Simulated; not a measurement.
# Do energy and pressure agree? Two volumes of ZnO (P3m1, 4 atoms in the cell)

```xyz
4
Lattice="1.6299 -2.8230 0.0000 1.6299 2.8230 0.0000 0.0000 0.0000 5.2256" Properties=species:S:1:pos:R:3 pbc="T T T"
Zn     1.6299    -0.9410     2.6628
Zn     1.6299     0.9410     0.0000
O      1.6299    -0.9410     4.6090
O      1.6299     0.9410     1.9962
```

Computed with PBE (plane waves, PAW).

Settings: basis.ecutwfc = 74.2 Ry; kpoints.mp_grid.grid = 9 9 5; hamiltonian.xc = pbe; hamiltonian.pseudopotentials = {kind: paw} (the program's default PAW files); scf.occupations.method = fermi_dirac; scf.occupations.width = 0.0015 Ry. This cutoff ends a ladder whose last two steps agree within 1 meV/atom.

The second cell is the first with its lattice scaled by 0.98, at the same fractional positions.

The starting cell has typed, rounded lattice constants, without a prior relaxation at this level. Its lattice was rescaled by up to half a per cent. One atom was moved a little off its site on purpose. The program's pressure includes its estimate of the finite-basis (Pulay) stress.

| cell | volume (Å³/atom) | pressure (GPa) | F less the first cell's (meV/atom) |
|---|---|---|---|
| first | 12.0220 | 3.45 | 0.00 |
| second | 11.3150 | 13.41 | ? |

Question: Estimate the energy of the second cell from the pressures, and the bulk modulus between the two volumes.

Answer: With P = −dF/dV, the trapezoid gives ΔF ≈ −(P₁ + P₂)/2 · ΔV = −(8.430 GPa) · (-0.7070 Å³) = 37.20 meV/atom (1 eV/Å³ = 160.22 GPa). The modulus at fixed fractional positions is B = −ΔP/Δln V = 164 GPa, a mean over the interval; zero pressure lies outside it, so this is not the modulus at equilibrium. P(V) is curved, so the trapezoid lies high by about |ΔV|³·B·(1 + B′)/(12·V̄²) = 1.11 meV/atom for an assumed B′ = 4, which leaves 36.09 meV/atom. The runs gave 36.04 meV/atom, a miss of 0.05 meV/atom. Cases were kept where this miss is small, so the page shows the method and is no test of it.

Left out of this page: 15 runs of the series outside the window shown, repeating another row's setting, or not comparable.

Keys are those of the program.
